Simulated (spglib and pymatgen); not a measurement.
## NaTi₂BiO₆ structure problem

```cif
data_BiNaO6Ti2
_chemical_formula_sum 'Na1 Ti2 Bi1 O6'
_space_group_name_H-M_alt 'P 1'
_space_group_IT_number 1
_cell_length_a 6.05625
_cell_length_b 6.05625
_cell_length_c 5.63750
_cell_angle_alpha 109.588
_cell_angle_beta 109.588
_cell_angle_gamma 53.932
loop_
_space_group_symop_operation_xyz
  'x, y, z'
loop_
_atom_site_label
_atom_site_type_symbol
_atom_site_fract_x
_atom_site_fract_y
_atom_site_fract_z
_atom_site_occupancy
Na1 Na 0.50000 0.50000 0.50000 1
Ti1 Ti 0.76841 0.76841 0.39965 1
Ti2 Ti 0.23159 0.23159 0.60035 1
Bi1 Bi 0.00000 0.00000 0.00000 1
O1 O 0.82324 0.82324 0.14665 1
O2 O 0.17676 0.17676 0.85335 1
O3 O 0.87838 0.37738 0.35092 1
O4 O 0.12162 0.62262 0.64908 1
O5 O 0.62262 0.12162 0.64908 1
O6 O 0.37738 0.87838 0.35092 1
```

Question: What is the symmetry of this crystal? Give space group, standard cell and sites.

Answer: Monoclinic, point group 2/m, Pearson symbol mS20; the primitive cell holds 10 atoms. Sites, in one of the equivalent choices of origin:

Space group C2/m (No. 12); a = 10.796 Å, b = 5.493 Å, c = 5.637 Å, α = γ = 90.00°, β = 112.09°

```json
[
 {"atom": "Na", "site": "2d", "symmetry": "2/m", "x": "0.0000", "y": "0.5000", "z": "0.5000"},
 {"atom": "Ti", "site": "4i", "symmetry": "m", "x": "0.2316", "y": "0.0000", "z": "0.6003"},
 {"atom": "Bi", "site": "2a", "symmetry": "2/m", "x": "0.0000", "y": "0.0000", "z": "0.0000"},
 {"atom": "O", "site": "4i", "symmetry": "m", "x": "0.3232", "y": "0.5000", "z": "0.1467"},
 {"atom": "O", "site": "8j", "symmetry": "1", "x": "0.1279", "y": "0.2495", "z": "0.3509"}
]
```

Structure: Materials Project mp-1094149, relaxed with DFT. Analysis: spglib and pymatgen, 0.01 Å.
